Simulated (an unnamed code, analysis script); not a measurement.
# Free-standing triangular Fe monolayer, spacing 2.52 Å: which texture of moments is lowest, part 2 of 2

Wanted: the lowest arrangement of moments that fits this cell of a free-standing triangular Fe monolayer, spacing 2.52 Å.

unnamed code; PBE, PAW set soft_1.

So far, integrated |m| (μB): step 2 (starting state) 12.6.

**6. Start: collinear ++--, directions locked**

Level of this step: unnamed-code DFT on spinors from a typed pattern of moment directions; PBE, PAW set soft_1; PAW set soft_1 (unnamed code).

input.yaml reads:

```yaml
crystal:
  lattice:
    - [5.04, 0.0, 0.0]
    - [-2.52, 4.364768, 0.0]
    - [0.0, 0.0, 14.0]
  atoms:
    - { symbol: Fe, position: [0.0, 0.0, 0.5], spin: 2.84, spin_axis: [0.0, 0.0, 1.0] }
    - { symbol: Fe, position: [0.0, 0.5, 0.5], spin: 2.84, spin_axis: [0.0, 0.0, 1.0] }
    - { symbol: Fe, position: [0.5, 0.0, 0.5], spin: 2.84, spin_axis: [0.0, 0.0, -1.0] }
    - { symbol: Fe, position: [0.5, 0.5, 0.5], spin: 2.84, spin_axis: [0.0, 0.0, -1.0] }
kpoints:
  mp_grid: { grid: [12, 12, 1] }
hamiltonian:
  xc: pbe
  pseudopotentials: { kind: paw, paw: { folder: soft_1 } }
scf:
  occupations: { method: fermi_dirac, width: 0.05 }
  max_iter: 120
  convergence: { dr2_threshold: 1.0e-08 }
  lower_state_search: "off"
basis:
  ecutwfc: 420.0
magnetization:
  noncollinear: true
  spin_locking: { lock_directions: true }
```

Launch:

```
$ dft run input.yaml --threads 2 --pin off --max-ram 8192MiB --backend cpu --events-out ev --progress --plain --runs-dir out
```

Numbers of over 12 decimals in the logs are rounded to 6 here.

What it wrote:

```text
[...]
Crystal: 4 atoms, lattice volume = 307.978 Å³
Basis set: ecut = 420 eV, 6101 PW (Γ)
Bands: 78, of which v1, the nominal top of the filled ones, is band 64 counted from 1 (63 counted from 0)
Symmetry: 32 space group operations + 32 with time reversal
[...]
k-points: 43 of 144
[...]
Starting moments: Σ|m| = 11.36 μB on 4 of 4 sites
[...]
3     per_site_axis  ê (+0.000, +0.000, -1.000) ≥0.00  (-0.000, +0.000, -2.676)  1.71e-9      (-3.4e-9, +0.0e0, +0.0e0)  1.000  0    yes
Free energy (F): -17914.958058 eV
[...]
Internal energy: -17914.901667 eV  (E = F + TS)
E sigma→0 (E₀):  -17914.929862 eV
Entropy (-TS):   -0.056392 eV (-14.098 meV/atom)
Fermi energy:    -0.988069 eV
[...]
[key lines of the parts left out:]
SCF converged after 13 iterations
Magnetization: |M| = 0.0000 μB,  M = (-0.0000, -0.0000, +0.0000) μB
```

Run time: 3 min. Hardware: 2 threads of Arm Neoverse V1, shared host; peak memory 1.5 GiB.

It ends antiferromagnetic; the largest site carries 2.68 μB.

Spin moment in the atom's sphere by atom:

```tsv
atom	x (μB)	y (μB)	z (μB)	size
Fe1	0.00	0.00	2.68	2.68
Fe2	0.00	0.00	2.68	2.68
Fe3	0.00	0.00	-2.68	2.68
Fe4	0.00	0.00	-2.68	2.68
```

**7. Start: random 2**

Random directions favour no pattern, so the moments can find one that was not thought of.

input.yaml, the sections that differ from step 6:

```yaml
crystal:
  lattice:
    - [5.04, 0.0, 0.0]
    - [-2.52, 4.364768, 0.0]
    - [0.0, 0.0, 14.0]
  atoms:
    - { symbol: Fe, position: [0.0, 0.0, 0.5], spin: 2.84, spin_axis: [0.685217, -0.728042, -0.020819] }
    - { symbol: Fe, position: [0.0, 0.5, 0.5], spin: 2.84, spin_axis: [-0.959183, -0.085993, -0.269394] }
    - { symbol: Fe, position: [0.5, 0.0, 0.5], spin: 2.84, spin_axis: [0.972577, -0.214344, -0.090285] }
    - { symbol: Fe, position: [0.5, 0.5, 0.5], spin: 2.84, spin_axis: [0.339993, 0.166662, -0.925542] }
magnetization:
  noncollinear: true
# kpoints, hamiltonian, scf, basis: as in step 6
```

What it wrote:

```text
[...]
Crystal: 4 atoms, lattice volume = 307.978 Å³
Basis set: ecut = 420 eV, 6101 PW (Γ)
Bands: 78, of which v1, the nominal top of the filled ones, is band 64 counted from 1 (63 counted from 0)
Symmetry: 4 space group operations
[...]
k-points: 74 of 144
[...]
Starting moments: Σ|m| = 11.36 μB on 4 of 4 sites
[...]
site 1: m = (+0.9864, -1.4753, -2.2220) μB, |m| = 2.8438 μB  (R = 1.04 Å)
  site 2: m = (+0.9873, -1.4752, -2.2218) μB, |m| = 2.8438 μB  (R = 1.04 Å)
  site 3: m = (+0.9872, -1.4751, -2.2219) μB, |m| = 2.8438 μB  (R = 1.04 Å)
Free energy (F): -17915.586269 eV
[...]
Internal energy: -17915.543150 eV  (E = F + TS)
E sigma→0 (E₀):  -17915.564710 eV
Entropy (-TS):   -0.043119 eV (-10.780 meV/atom)
Fermi energy:    -1.026423 eV
[...]
[key lines of the parts left out:]
SCF converged after 73 iterations
Magnetization: |M| = 11.6580 μB,  M = (+4.0464, -6.0475, -9.1084) μB
```

It took 19 min on 2 threads; peak memory 2.6 GiB; 37 min of CPU time.

It ends ferromagnetic; the largest site carries 2.84 μB.

Spin moment in the atom's sphere by atom:

```tsv
atom	x (μB)	y (μB)	z (μB)	size
Fe1	0.99	-1.48	-2.22	2.84
Fe2	0.99	-1.48	-2.22	2.84
Fe3	0.99	-1.48	-2.22	2.84
Fe4	0.99	-1.48	-2.22	2.84
```

**8. Start: 90 degrees in a plane, directions locked**

input.yaml, the sections that differ from step 7:

```yaml
crystal:
  lattice:
    - [5.04, 0.0, 0.0]
    - [-2.52, 4.364768, 0.0]
    - [0.0, 0.0, 14.0]
  atoms:
    - { symbol: Fe, position: [0.0, 0.0, 0.5], spin: 2.84, spin_axis: [1.0, 0.0, 0.0] }
    - { symbol: Fe, position: [0.0, 0.5, 0.5], spin: 2.84, spin_axis: [0.0, 1.0, 0.0] }
    - { symbol: Fe, position: [0.5, 0.0, 0.5], spin: 2.84, spin_axis: [-1.0, 0.0, 0.0] }
    - { symbol: Fe, position: [0.5, 0.5, 0.5], spin: 2.84, spin_axis: [0.0, -1.0, 0.0] }
magnetization:
  noncollinear: true
  spin_locking: { lock_directions: true }
# kpoints, hamiltonian, scf, basis: as in step 7
```

What it wrote:

```text
[...]
Crystal: 4 atoms, lattice volume = 307.978 Å³
Basis set: ecut = 420 eV, 6101 PW (Γ)
Bands: 78, of which v1, the nominal top of the filled ones, is band 64 counted from 1 (63 counted from 0)
Symmetry: 32 space group operations + 32 with time reversal
[...]
k-points: 43 of 144
[...]
Starting moments: Σ|m| = 11.36 μB on 4 of 4 sites
[...]
3     per_site_axis  ê (+0.000, -1.000, +0.000) ≥0.00  (+0.000, -2.676, -0.000)  3.08e-33     (+6.2e-33, +0.0e0, -1.1e-44)  1.000  0    yes
Free energy (F): -17914.932377 eV
[...]
Internal energy: -17914.874530 eV  (E = F + TS)
E sigma→0 (E₀):  -17914.903454 eV
Entropy (-TS):   -0.057847 eV (-14.462 meV/atom)
Fermi energy:    -0.945422 eV
[...]
[key lines of the parts left out:]
SCF converged after 13 iterations
Magnetization: |M| = 0.0000 μB,  M = (+0.0000, +0.0000, +0.0000) μB
```

It took 2.2 min on 2 threads; peak memory 1.9 GiB; 4.3 min of CPU time.

It ends coplanar compensated; the largest site carries 2.68 μB.

**9. Start: random 1**

input.yaml, the sections that differ from step 8:

```yaml
crystal:
  lattice:
    - [5.04, 0.0, 0.0]
    - [-2.52, 4.364768, 0.0]
    - [0.0, 0.0, 14.0]
  atoms:
    - { symbol: Fe, position: [0.0, 0.0, 0.5], spin: 2.84, spin_axis: [0.841402, -0.083175, 0.533971] }
    - { symbol: Fe, position: [0.0, 0.5, 0.5], spin: 2.84, spin_axis: [0.215472, 0.448071, -0.867643] }
    - { symbol: Fe, position: [0.5, 0.0, 0.5], spin: 2.84, spin_axis: [0.961002, 0.221526, 0.165534] }
    - { symbol: Fe, position: [0.5, 0.5, 0.5], spin: 2.84, spin_axis: [0.45959, 0.090707, 0.883487] }
magnetization:
  noncollinear: true
# kpoints, hamiltonian, scf, basis: as in step 8
```

What it wrote:

```text
[...]
Crystal: 4 atoms, lattice volume = 307.978 Å³
Basis set: ecut = 420 eV, 6101 PW (Γ)
Bands: 78, of which v1, the nominal top of the filled ones, is band 64 counted from 1 (63 counted from 0)
Symmetry: 4 space group operations
[...]
k-points: 74 of 144
[...]
Starting moments: Σ|m| = 11.36 μB on 4 of 4 sites
[...]
site 1: m = (+2.6569, +0.8762, +0.5102) μB, |m| = 2.8438 μB  (R = 1.04 Å)
  site 2: m = (+2.6566, +0.8765, +0.5114) μB, |m| = 2.8438 μB  (R = 1.04 Å)
  site 3: m = (+2.6567, +0.8762, +0.5112) μB, |m| = 2.8438 μB  (R = 1.04 Å)
Free energy (F): -17915.586269 eV
[...]
Internal energy: -17915.543151 eV  (E = F + TS)
E sigma→0 (E₀):  -17915.564710 eV
Entropy (-TS):   -0.043118 eV (-10.780 meV/atom)
Fermi energy:    -1.026422 eV
[...]
[key lines of the parts left out:]
SCF converged after 59 iterations
Magnetization: |M| = 11.6580 μB,  M = (+10.8912, +3.5923, +2.0943) μB
```

Elapsed: 15 min, on 2 threads; peak memory 2.6 GiB; 29 min of CPU time.

It ends ferromagnetic; the largest site carries 2.84 μB.

**10. The textures side by side**

The last two columns average e·e over the pairs of the two nearest shells of magnetic atoms: 1 is parallel, −1 opposed.

The states reached:

```tsv
start	final state	energy (meV/magnetic atom)	net moment (μB/cell)	mean moment (μB)	least moment (μB)	typed angles to the first (deg)	final angles to the first (deg)	triple product of the first three	mean cosine, nearest magnetic neighbours	second shell
ferro	ferromagnetic	0	11.66	2.844	2.844	0 0 0	0 0 0	0	1	1
tetrahedral	non-coplanar compensated	183.2	0	2.648	2.648	109 109 109	109 109 109	0.7698	-0.33	-0.33
collinear ++--	antiferromagnetic	157.1	0	2.676	2.676	0 180 180	0 180 180	0	-0.33	-0.33
random 2	ferromagnetic	0	11.66	2.844	2.844	126 34 82	0 0 0	0	1	1
90 degrees in a plane	coplanar compensated	163.5	0	2.676	2.676	90 180 90	90 180 90	0	-0.33	-0.33
random 1	ferromagnetic	0	11.66	2.844	2.844	109 29 32	0 0 0	0	1	1
```

**11. Outcome**

```
lowest state found                                    : ferromagnetic
mean cosine between nearest magnetic neighbours there : 1.0
net moment of the lowest state                        : 11.7 μB a cell
mean moment in the lowest state                       : 2.84 μB
```

**Reading.** The lowest state found is ferromagnetic, reached from the start «ferro», 157 meV a magnetic atom under the next one (antiferromagnetic). 3 of the 6 converged starts end within 0.1 meV of the lowest. 2 starts left the typed angles, so their energies belong to the state reached. Without spin–orbit coupling only the angles between moments count. Only the listed patterns were tried; a locked pattern need not be stationary. The 6 spinor runs took 41 min of wall time, added up. Energies are free energies at a smearing of 0.05 eV, and with partly filled levels differences shift, at times strongly, as the smearing goes to zero. The cell was taken as built, with atoms unrelaxed. In doubt: the program's search for lower states was switched off, so a lower magnetic state than those reached may exist.

[Logs and program files are shortened in this print: banners, set-up blocks, solver, clock and traceback lines can be left out without a mark of their own.]

[Logs are printed without paths, hosts, clocks, repeated set-up lines and the standing remarks that a program may print on its own settings, such as how far it seeks lower states.]

[Hosts, paths, dates, database ids (printed as entryN), source tags and the programs' standing remarks are cut or masked in the printed files.]
